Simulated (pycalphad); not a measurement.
Effect of Li content in Al-Cu-Li-Mg

All values are pycalphad results on the COST 507 light-alloy database (1999) (1 atm), not direct measurements. The database dates from 1999; later assessments differ in places, in temperatures and in the compounds included. The system is extrapolated from its subsystems; higher-order compounds may be missing. Amounts are mole fractions of atoms.

```csv
alloy,liquidus (K),first solid,solidus (K),phases at 540 K
Al-2.032Cu-0.2503Li-6.913Mg (wt.%),893,FCC_A1,772,"FCC_A1 0.89, TAU 0.11"
Al-2.077Cu-1.026Li-7.067Mg (wt.%),…,FCC_A1,…,…
Al-2.14Cu-2.115Li-7.282Mg (wt.%),883,FCC_A1,737,"FCC_A1 0.77, TAU 0.12, ALLI 0.11"
Al-2.208Cu-3.272Li-7.512Mg (wt.%),872,FCC_A1,728,"FCC_A1 0.68, ALLI 0.20, TAU 0.12"
Al-2.28Cu-4.505Li-7.756Mg (wt.%),857,FCC_A1,715,"FCC_A1 0.58, ALLI 0.29, TAU 0.13"
```

**Question.** What belongs in the gaps?

**Answer.** 
- Al-2.077Cu-1.026Li-7.067Mg (wt.%), liquidus (K): 891
- Al-2.077Cu-1.026Li-7.067Mg (wt.%), solidus (K): 751
- Al-2.077Cu-1.026Li-7.067Mg (wt.%), phases at 540 K: FCC_A1 0.87, TAU 0.11, ALLI 0.02, ALCULI_T2 under 0.01

Database names, with the compositions (at.%) that they take in these runs: TAU: Al 52-56 Mg 39 Cu 5-9; ALLI: Al 52 Li 46-48; ALCULI_T2: Al 57 Li 32 Cu 11. FCC_A1 is fcc.
